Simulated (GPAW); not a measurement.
## Screening of a field by Nb2NO2 MXene monolayer

Aim: the dipole that a field along the normal induces in Nb2NO2 MXene monolayer.

Program: GPAW 26.7.0. Level of theory: GPAW, PAW setups; layer in a repeated cell with vacuum, relaxation of atoms and in-plane cell, in the first sound run; inputs show where later runs differ. Results are calculated unless marked as measured.

**1. Set-up**

The cell holds 5 atoms: 2 O, 2 Nb and 1 N. Cell: a = 3.079 Å, b = 3.079 Å, c = 18.798 Å, α = 90.0°, β = 90.0°, γ = 120.0°. Vacuum lies along c.

**2. Relaxation**

The atoms are relaxed first, since the surface dipole, and with it the work function, follows the positions of the outer layers.

run.py reads:

```python
import json
import numpy as np
from ase import Atoms
from ase.filters import FrechetCellFilter
from ase.optimize import BFGS
from gpaw import GPAW, PW

slab = Atoms(
    ['O', 'Nb', 'N', 'Nb', 'O'],
    positions=[
        [-0.00000, 1.77771, 7.00000],
        [1.53954, 0.88885, 8.18417],
        [0.00000, 0.00000, 9.39909],
        [-0.00000, 1.77771, 10.61401],
        [1.53954, 0.88885, 11.79818]],
    cell=[[3.07908, 0.0, 0.0], [-1.53954, 2.66656, 0.0], [0.0, 0.0, 18.7982]],
    pbc=[True, True, True])

slab.calc = GPAW(mode=PW(600), xc='PBE', kpts={'size': (12, 12, 1), 'gamma': True},
                 occupations={'name': 'fermi-dirac', 'width': 0.05}, nbands='160%',
                 convergence={'density': 1e-05}, maxiter=200,
                 symmetry={'tolerance': 1e-3}, txt='slab.txt')
result = {}
# The in-plane cell is free; stress needs a cell that repeats along all three vectors
path = []
opt = BFGS(FrechetCellFilter(slab, mask=[1, 1, 0, 0, 0, 1]), maxstep=0.2)
opt.attach(lambda: path.append((slab.get_potential_energy(), slab.positions.tolist(), slab.get_forces().tolist())))
result['relaxed'] = bool(opt.run(fmax=0.02, steps=45))
result['path'] = path
result['cell'] = slab.cell.tolist()
print('in-plane lattice', slab.cell.cellpar().round(4)[[0, 1, 5]])
energy = slab.get_potential_energy()
fermi = slab.calc.get_fermi_level()
v = slab.calc.get_electrostatic_potential().mean((0, 1)) - fermi
n = slab.calc.get_pseudo_density().mean((0, 1))
L = slab.cell[2, 2]
z = np.arange(len(v)) * L / len(v)
low, high = slab.positions[:, 2].min(), slab.positions[:, 2].max()
below, above = np.interp([low - 4.8, high + 4.8], z, v)
slopes = [np.interp(x, z, np.gradient(v, z)) for x in (low - 4.8, high + 4.8)]
eps = np.array([[slab.calc.get_eigenvalues(k, s) for k in range(len(slab.calc.get_ibz_k_points()))]
                for s in range(slab.calc.get_number_of_spins())]) - fermi
top, bottom = eps[eps < 0].max(), eps[eps > 0].min()
dipole = slab.get_dipole_moment()[2]
print(f'energy {energy:.4f} eV, Fermi level {fermi:.4f} eV, dipole {dipole:.5f} e A')
print(f'potential 4.8 A off the faces, from the Fermi level: lower {below:.4f} eV, upper {above:.4f} eV')
print(f'slope of the potential there: lower {slopes[0]:.5f}, upper {slopes[1]:.5f} eV/A')
print(f'nearest levels on the mesh: {top:.4f} and {bottom:.4f} eV')
print('magnetic moment', round(slab.get_magnetic_moment(), 3))
result.update(energy=energy, fermi=fermi, dipole=dipole, below=below, above=above, slopes=slopes, edges=[top, bottom],
              z=z.tolist(), v=v.tolist(), n=n.tolist(), positions=slab.positions.tolist(),
              forces=slab.get_forces(apply_constraint=False).tolist(), moments=slab.get_magnetic_moments().tolist())
json.dump(result, open('result.json', 'w'))
```

Command:

```bash
$ OMP_NUM_THREADS=1 OPENBLAS_NUM_THREADS=1 python run.py
```

The program printed:

```text
Step          Energy          fmax
BFGS:    0      -48.357831        1.468869
BFGS:    1      -48.434072        0.887699
BFGS:    2      -48.460798        0.385637
BFGS:    3      -48.467734        0.417483
BFGS:    4      -48.484655        0.224203
BFGS:    5      -48.489749        0.207276
BFGS:    6      -48.499455        0.147666
BFGS:    7      -48.508053        0.151028
BFGS:    8      -48.516568        0.088185
BFGS:    9      -48.518081        0.020884
BFGS:   10      -48.517795        0.001385
in-plane lattice [  3.0915   3.0915 120.    ]
energy -48.5098 eV, Fermi level 0.3435 eV, dipole -0.00030 e A
potential 4.8 A off the faces, from the Fermi level: lower 5.6417 eV, upper 5.6434 eV
slope of the potential there: lower -0.00091, upper 0.00019 eV/A
nearest levels on the mesh: -0.0091 and 0.0173 eV
magnetic moment 0.0
```

The job ended after 13 min (1 thread of Arm Neoverse V1, shared host; peak memory 0.45 GiB).

This step gave:

- dipole along the normal: -2.95e-4 e·Å
- levels nearest the Fermi level on the mesh: -0.009062, 0.01730 eV from the Fermi level

Table of electrostatic potential energy of an electron (without an applied field's), less the Fermi level, planar mean by z:

| z (Å) | electrostatic potential energy of an electron (without an applied field's), less the Fermi level, planar mean (eV) |
| --- | --- |
| 0.0 | 5.64 |
| 0.5 | 5.64 |
| 1.0 | 5.64 |
| 1.5 | 5.64 |
| 2.0 | 5.64 |
| 2.5 | 5.64 |
| 3.0 | 5.64 |
| 3.5 | 5.64 |
| 4.0 | 5.64 |
| 4.5 | 5.64 |
| 5.0 | 5.63 |
| 5.5 | 5.56 |
| 6.0 | 5.18 |
| 6.5 | 2.69 |
| 7.0 | -9.66 |
| 7.5 | -11.3 |
| 8.0 | -23.2 |
| 8.5 | -20.1 |
| 9.0 | -10.1 |
| 9.5 | -14.3 |
| 10.0 | -12.0 |
| 10.5 | -24.6 |
| 11.0 | -17.6 |
| 11.5 | -11.7 |
| 12.0 | -3.18 |
| 12.5 | 4.26 |
| 13.0 | 5.42 |
| 13.5 | 5.60 |
| 14.0 | 5.64 |
| 14.5 | 5.64 |
| 15.0 | 5.64 |
| 15.5 | 5.64 |
| 16.0 | 5.64 |
| 16.5 | 5.64 |
| 17.0 | 5.64 |
| 17.5 | 5.64 |
| 18.0 | 5.64 |
| 18.5 | 5.64 |

The pseudo valence density, planar mean oscillates, so the rows of the table below give means over windows of 1.13 Å about each position, cut where the curve ends. Its maxima inside the range that stand out by 2 % of the span (Å: e/Å³): 7.1: 0.944, 8.2: 1.47, 9.4: 0.784, 10.6: 1.47, 11.7: 0.944. Its minima: 7.5: 0.793, 8.9: 0.661, 9.9: 0.661, 11.3: 0.793.

The pseudo valence density, planar mean by z; means over each step:

z (Å), pseudo valence density, planar mean (e/Å³) and a bar:
```
     3.95       0.00 
     5.08       0.00 
     6.21       0.15 ####
     7.34       0.86 #######################
     8.47       1.04 ############################
     9.60       0.74 ####################
    10.73       1.11 ##############################
    11.86       0.65 ##################
    12.99       0.03 #
    14.12       0.00 
    15.25       0.00
```

The relaxation lowered the energy of the cell by 0.159 eV (energies extrapolated to zero smearing; the optimiser's log prints free energies). The largest force left on a free atom is 0.0013 eV/Å.

**3. Plane waves, PBE**

With the geometry fixed, the planar mean of the potential gives the vacuum level on each side.

This step: GPAW, PAW setups; slab in vacuum (GPAW 26.7.0).

The cell differs from the one that the last finished run ended in (c 18.798 → 18.587 Å).

run.py: that of step 2 with these lines changed.

```diff
@@ -3,4 +3,2 @@
 from ase import Atoms
-from ase.filters import FrechetCellFilter
-from ase.optimize import BFGS
 from gpaw import GPAW, PW
@@ -10,23 +8,16 @@
     positions=[
-        [-0.00000, 1.77771, 7.00000],
-        [1.53954, 0.88885, 8.18417],
-        [0.00000, 0.00000, 9.39909],
-        [-0.00000, 1.77771, 10.61401],
-        [1.53954, 0.88885, 11.79818]],
-    cell=[[3.07908, 0.0, 0.0], [-1.53954, 2.66656, 0.0], [0.0, 0.0, 18.7982]],
-    pbc=[True, True, True])
+        [-0.00000, 1.78490, 7.00000],
+        [1.54577, 0.89244, 8.08384],
+        [-0.00000, 0.00000, 9.29350],
+        [-0.00000, 1.78490, 10.50316],
+        [1.54577, 0.89244, 11.58699]],
+    cell=[[3.09153, 0.0, 0.0], [-1.54577, 2.67734, 0.0], [0.0, 0.0, 18.587]],
+    pbc=[True, True, False])
 
-slab.calc = GPAW(mode=PW(600), xc='PBE', kpts={'size': (12, 12, 1), 'gamma': True},
+slab.calc = GPAW(mode=PW(500), xc='PBE', kpts={'size': (12, 12, 1), 'gamma': True},
                  occupations={'name': 'fermi-dirac', 'width': 0.05}, nbands='160%',
                  convergence={'density': 1e-05}, maxiter=200,
+                 poissonsolver={'dipolelayer': 'xy'},
                  symmetry={'tolerance': 1e-3}, txt='slab.txt')
 result = {}
-# The in-plane cell is free; stress needs a cell that repeats along all three vectors
-path = []
-opt = BFGS(FrechetCellFilter(slab, mask=[1, 1, 0, 0, 0, 1]), maxstep=0.2)
-opt.attach(lambda: path.append((slab.get_potential_energy(), slab.positions.tolist(), slab.get_forces().tolist())))
-result['relaxed'] = bool(opt.run(fmax=0.02, steps=45))
-result['path'] = path
-result['cell'] = slab.cell.tolist()
-print('in-plane lattice', slab.cell.cellpar().round(4)[[0, 1, 5]])
 energy = slab.get_potential_energy()
```

The program printed:

```text
energy -47.4020 eV, Fermi level 0.4165 eV, dipole -0.00005 e A
potential 4.8 A off the faces, from the Fermi level: lower 5.6416 eV, upper 5.6428 eV
slope of the potential there: lower 0.00024, upper -0.00024 eV/A
nearest levels on the mesh: -0.0099 and 0.0155 eV
magnetic moment 0.0
```

The job ended after 51 s (1 thread; peak memory 0.23 GiB).

This step gave:

```
dipole along the normal                    : -4.71e-5 e·Å
levels nearest the Fermi level on the mesh : -0.009905, 0.01548 eV from the Fermi level
upper work function                        : 5.643 eV
lower work function                        : 5.642 eV
```

Table of electrostatic potential energy of an electron (without an applied field's), less the Fermi level, planar mean by z:

z (Å), electrostatic potential energy of an electron (without an applied field's), less the Fermi level, planar mean (eV) and a bar from the least value:
```
        0        5.6 ##############################
        1        5.6 ##############################
        2        5.6 ##############################
        3        5.6 ##############################
        4        5.6 ##############################
        5        5.6 ##############################
        6        5.0 #############################
        7      -11.8 #############
        8      -24.9 
        9      -10.8 ##############
       10      -14.5 ##########
       11      -14.7 ##########
       12       -0.4 ########################
       13        5.5 ##############################
       14        5.6 ##############################
       15        5.6 ##############################
       16        5.6 ##############################
       17        5.6 ##############################
       18        5.6 ##############################
```

The pseudo valence density, planar mean oscillates, so the rows of the table below give means over windows of 1.16 Å about each position, cut where the curve ends. Its maxima inside the range that stand out by 2 % of the span (Å: e/Å³): 7.0: 0.925, 8.1: 1.45, 9.3: 0.780, 10.5: 1.45, 11.6: 0.925. Its minima: 7.6: 0.797, 8.7: 0.670, 9.9: 0.670, 11.0: 0.797.

The pseudo valence density, planar mean by z; means over each step:

z (Å), pseudo valence density, planar mean (e/Å³) and a bar:
```
     4.06       0.00 
     5.22       0.01 
     6.38       0.33 ##########
     7.54       1.01 ##############################
     8.70       0.88 ##########################
     9.86       0.87 ##########################
    11.02       1.02 ##############################
    12.18       0.35 ##########
    13.34       0.01 
    14.50       0.00
```

Force by atom:

| atom | x (eV/Å) | y (eV/Å) | z (eV/Å) | size |
| --- | --- | --- | --- | --- |
| O1 | 0.0000 | 0.0000 | -0.0803 | 0.0803 |
| Nb2 | 0.0000 | 0.0000 | -0.0108 | 0.0108 |
| N3 | 0.0000 | 0.0000 | 0.0000 | 0.0000 |
| Nb4 | 0.0000 | 0.0000 | 0.0108 | 0.0108 |
| O5 | 0.0000 | 0.0000 | 0.0803 | 0.0803 |

The potential is flat to 2.4e-4 eV/Å where it is read, so the vacuum is wide enough.

**4. In a field**

A uniform field along the normal polarises the slab; the atoms stay fixed, so this is the electronic response alone.

run.py: that of step 3 with these lines changed.

```diff
@@ -4,2 +4,3 @@
 from gpaw import GPAW, PW
+from gpaw.external import ConstantElectricField
 
@@ -20,2 +21,3 @@
                  poissonsolver={'dipolelayer': 'xy'},
+                 external=ConstantElectricField(-0.2, [0, 0, 1]),
                  symmetry={'tolerance': 1e-3}, txt='slab.txt')
```

The program printed:

```text
energy -47.4072 eV, Fermi level 0.4157 eV, dipole -0.05121 e A
potential 4.8 A off the faces, from the Fermi level: lower 5.0837 eV, upper 6.2033 eV
slope of the potential there: lower 0.00024, upper -0.00023 eV/A
nearest levels on the mesh: -0.0099 and 0.0155 eV
magnetic moment 0.0
```

The job ended after 3.1 min (1 thread; peak memory 0.46 GiB).

Numbers from this step:

- dipole along the normal: -0.05121 e·Å
- levels nearest the Fermi level on the mesh: -0.009931, 0.01546 eV from the Fermi level
- potential below the slab, the applied field's own ramp left out: 5.084 eV from the Fermi level
- potential above the slab, the applied field's own ramp left out: 6.203 eV from the Fermi level

Electrostatic potential energy of an electron (without an applied field's), less the Fermi level, planar mean against z:

| z (Å) | electrostatic potential energy of an electron (without an applied field's), less the Fermi level, planar mean (eV) |
| --- | --- |
| 0.0 | 5.64 |
| 0.5 | 5.08 |
| 1.0 | 5.08 |
| 1.5 | 5.08 |
| 2.0 | 5.08 |
| 2.5 | 5.08 |
| 3.0 | 5.08 |
| 3.5 | 5.08 |
| 4.0 | 5.08 |
| 4.5 | 5.08 |
| 5.0 | 5.06 |
| 5.5 | 4.97 |
| 6.0 | 4.43 |
| 6.5 | 0.754 |
| 7.0 | -12.3 |
| 7.5 | -13.1 |
| 8.0 | -25.1 |
| 8.5 | -17.1 |
| 9.0 | -10.9 |
| 9.5 | -12.3 |
| 10.0 | -14.4 |
| 10.5 | -25.1 |
| 11.0 | -14.4 |
| 11.5 | -11.9 |
| 12.0 | 0.0924 |
| 12.5 | 5.24 |
| 13.0 | 6.04 |
| 13.5 | 6.17 |
| 14.0 | 6.19 |
| 14.5 | 6.20 |
| 15.0 | 6.20 |
| 15.5 | 6.20 |
| 16.0 | 6.20 |
| 16.5 | 6.20 |
| 17.0 | 6.20 |
| 17.5 | 6.20 |
| 18.0 | 6.20 |

Force by atom:

| atom | x (eV/Å) | y (eV/Å) | z (eV/Å) | size |
| --- | --- | --- | --- | --- |
| O1 | -0.002 | 0.001 | -0.012 | 0.013 |
| Nb2 | 0.000 | 0.000 | -0.080 | 0.080 |
| N3 | 0.000 | 0.000 | -0.001 | 0.001 |
| Nb4 | 0.000 | 0.000 | -0.058 | 0.058 |
| O5 | 0.002 | -0.001 | 0.150 | 0.150 |

The dipole is now -0.0512 e Å, against -4.7e-5 in the run without a field.

**5. In a field**

run.py: that of step 4 with these lines changed.

```diff
@@ -21,3 +21,3 @@
                  poissonsolver={'dipolelayer': 'xy'},
-                 external=ConstantElectricField(-0.2, [0, 0, 1]),
+                 external=ConstantElectricField(-0.1, [0, 0, 1]),
                  symmetry={'tolerance': 1e-3}, txt='slab.txt')
```

The program printed:

```text
energy -47.4034 eV, Fermi level 0.4163 eV, dipole -0.02561 e A
potential 4.8 A off the faces, from the Fermi level: lower 5.3626 eV, upper 5.9225 eV
slope of the potential there: lower 0.00024, upper -0.00023 eV/A
nearest levels on the mesh: -0.0099 and 0.0155 eV
magnetic moment 0.0
```

It took 3 min on 1 thread; peak memory 0.46 GiB.

This step gave:

```
dipole along the normal                                         : -0.02561 e·Å
levels nearest the Fermi level on the mesh                      : -0.009919, 0.01546 eV from the Fermi level
potential below the slab, the applied field's own ramp left out : 5.363 eV from the Fermi level
potential above the slab, the applied field's own ramp left out : 5.922 eV from the Fermi level
```

Electrostatic potential energy of an electron (without an applied field's), less the Fermi level, planar mean against z:

z (Å), electrostatic potential energy of an electron (without an applied field's), less the Fermi level, planar mean (eV) and a bar from the least value:
```
      0.0        5.6 ##############################
      0.5        5.4 #############################
      1.0        5.4 #############################
      1.5        5.4 #############################
      2.0        5.4 #############################
      2.5        5.4 #############################
      3.0        5.4 #############################
      3.5        5.4 #############################
      4.0        5.4 #############################
      4.5        5.4 #############################
      5.0        5.3 #############################
      5.5        5.3 #############################
      6.0        4.7 #############################
      6.5        1.0 #########################
      7.0      -12.0 #############
      7.5      -13.0 ############
      8.0      -25.0 
      8.5      -17.0 ########
      9.0      -10.8 ##############
      9.5      -12.3 ############
     10.0      -14.4 ##########
     10.5      -25.2 
     11.0      -14.5 ##########
     11.5      -12.1 #############
     12.0       -0.2 ########################
     12.5        5.0 #############################
     13.0        5.8 ##############################
     13.5        5.9 ##############################
     14.0        5.9 ##############################
     14.5        5.9 ##############################
     15.0        5.9 ##############################
     15.5        5.9 ##############################
     16.0        5.9 ##############################
     16.5        5.9 ##############################
     17.0        5.9 ##############################
     17.5        5.9 ##############################
     18.0        5.9 ##############################
```

Force by atom:

| atom | x (eV/Å) | y (eV/Å) | z (eV/Å) | size |
| --- | --- | --- | --- | --- |
| O1 | -0.002 | 0.001 | -0.046 | 0.046 |
| Nb2 | 0.000 | 0.000 | -0.045 | 0.045 |
| N3 | 0.000 | 0.000 | 0.000 | 0.000 |
| Nb4 | 0.000 | 0.000 | -0.023 | 0.023 |
| O5 | 0.002 | -0.001 | 0.114 | 0.114 |

The dipole is now -0.0256 e Å, against -4.7e-5 in the run without a field.

**6. In a field**

run.py: that of step 5 with these lines changed.

```diff
@@ -21,3 +21,3 @@
                  poissonsolver={'dipolelayer': 'xy'},
-                 external=ConstantElectricField(-0.1, [0, 0, 1]),
+                 external=ConstantElectricField(-0.05, [0, 0, 1]),
                  symmetry={'tolerance': 1e-3}, txt='slab.txt')
```

The program printed:

```text
energy -47.4024 eV, Fermi level 0.4165 eV, dipole -0.01279 e A
potential 4.8 A off the faces, from the Fermi level: lower 5.5025 eV, upper 5.7821 eV
slope of the potential there: lower 0.00024, upper -0.00024 eV/A
nearest levels on the mesh: -0.0099 and 0.0155 eV
magnetic moment 0.0
```

Wall time 3 min (1 thread); peak memory 0.46 GiB.

**7. In a field**

run.py: that of step 6 with these lines changed.

```diff
@@ -21,3 +21,3 @@
                  poissonsolver={'dipolelayer': 'xy'},
-                 external=ConstantElectricField(-0.05, [0, 0, 1]),
+                 external=ConstantElectricField(0.05, [0, 0, 1]),
                  symmetry={'tolerance': 1e-3}, txt='slab.txt')
```

The program printed:

```text
energy -47.4024 eV, Fermi level 0.4165 eV, dipole 0.01280 e A
potential 4.8 A off the faces, from the Fermi level: lower 5.7822 eV, upper 5.5024 eV
slope of the potential there: lower 0.00023, upper -0.00024 eV/A
nearest levels on the mesh: -0.0099 and 0.0155 eV
magnetic moment 0.0
```

Wall time 3 min (1 thread); peak memory 0.46 GiB.

Electrostatic potential energy of an electron (without an applied field's), less the Fermi level, planar mean against z:

| z (Å) | electrostatic potential energy of an electron (without an applied field's), less the Fermi level, planar mean (eV) |
| --- | --- |
| 0 | 5.64 |
| 1 | 5.78 |
| 2 | 5.78 |
| 3 | 5.78 |
| 4 | 5.78 |
| 5 | 5.76 |
| 6 | 5.10 |
| 7 | -11.7 |
| 8 | -24.8 |
| 9 | -10.8 |
| 10 | -14.5 |
| 11 | -14.8 |
| 12 | -0.520 |
| 13 | 5.35 |
| 14 | 5.49 |
| 15 | 5.50 |
| 16 | 5.50 |
| 17 | 5.50 |
| 18 | 5.50 |

(Continued in part 2 of 2.)

[Logs are printed without paths, hosts, clocks, repeated set-up lines and the standing remarks that a program may print on its own settings, such as how far it seeks lower states.]

[Hosts, paths, dates, database ids (printed as entryN), source tags and the programs' standing remarks are cut or masked in the printed files.]
